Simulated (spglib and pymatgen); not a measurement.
```cif
data_Fe4Se8Zr24
_chemical_formula_sum 'Zr24 Fe4 Se8'
_space_group_name_H-M_alt 'Pnnm'
_space_group_IT_number 58
_space_group_name_Hall '-P 2 2n'
_cell_length_a 12.93084
_cell_length_b 16.04221
_cell_length_c 3.50965
_cell_angle_alpha 90.000
_cell_angle_beta 90.000
_cell_angle_gamma 90.000
loop_
_space_group_symop_operation_xyz
  'x, y, z'
  '-x, -y, -z'
  '-x, -y, z'
  'x, y, -z'
  'x+1/2, -y+1/2, -z+1/2'
  '-x+1/2, y+1/2, z+1/2'
  '-x+1/2, y+1/2, -z+1/2'
  'x+1/2, -y+1/2, z+1/2'
loop_
_atom_site_label
_atom_site_type_symbol
_atom_site_symmetry_multiplicity
_atom_site_Wyckoff_symbol
_atom_site_fract_x
_atom_site_fract_y
_atom_site_fract_z
_atom_site_occupancy
Zr1 Zr 4 g 0.33340 0.48740 0.00000 1
Zr2 Zr 4 g 0.09110 0.57890 0.00000 1
Zr3 Zr 4 g 0.19960 0.19750 0.50000 1
Zr4 Zr 4 g 0.02740 0.10480 0.00000 1
Zr5 Zr 4 g 0.61860 0.07920 0.00000 1
Zr6 Zr 4 g 0.41370 0.24520 0.00000 1
Fe1 Fe 4 g 0.25820 0.08740 0.00000 1
Se1 Se 4 g 0.81310 0.15200 0.00000 1
Se2 Se 4 g 0.07060 0.29050 0.00000 1
```

Task: Decompose the zone-centre vibrations into irreducible representations and say which are IR or Raman active.

Result: Point group mmm, 36 atoms in the primitive cell, 108 modes. Γ = 18Ag + 18B1g + 9B2g + 9B3g + 9Au + 9B1u + 18B2u + 18B3u. Acoustic: B1u + B2u + B3u. IR active: 8B1u + 17B2u + 17B3u. Raman active: 18Ag + 18B1g + 9B2g + 9B3g. Silent: 9Au. (Labels as in phonopy's character tables, standard setting.)

Coordinates from mp-1207433 of the Materials Project (computed, not measured). (spglib and pymatgen; tolerance 0.01 Å.)
